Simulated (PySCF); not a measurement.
Gas-phase reaction: C₃H₄ (propyne) + H₂ = C₃H₆ (propylene)

Method: PySCF energies plus ideal-gas RRHO corrections (1 bar). 'Table' is the NASA 1993 thermochemical table (part measured, part estimated). † marks an energy on the PBE0/def2-TZVP geometry and frequencies; other levels use their own. CCSD(T) freezes the core. 6-31G* has spherical d functions here. All species are closed-shell singlets. B3LYP is the form with VWN-RPA correlation. CCSD(T) isn't extrapolated to the basis-set limit; its ΔH°(298 K) is -176.6 kJ in def2-SVP and -167.8 kJ in def2-TZVPP. The harmonic model lacks anharmonicity and excited electronic states, which grow with temperature; levels with a mode under 35 cm⁻¹ are left out. Internal rotation in C₃H₆ (propylene) is treated as a harmonic vibration of one conformer, which makes the entropy rough.

```tsv
level	ΔH°(298 K), kJ	minus table	ΔG°(2000 K), kJ
table	-164.8	-	85.7
B3LYP/6-31G*	-178.7	-13.9	72.6
CCSD(T)/def2-SVP†	-176.6	-11.8	71.2
CCSD(T)/def2-TZVPP†	-167.8	-3.0	79.9
LDA/def2-TZVP†	-204.6	-39.8	43.2
ωB97M-V/def2-TZVP†	-171.9	-7.1	75.9
```
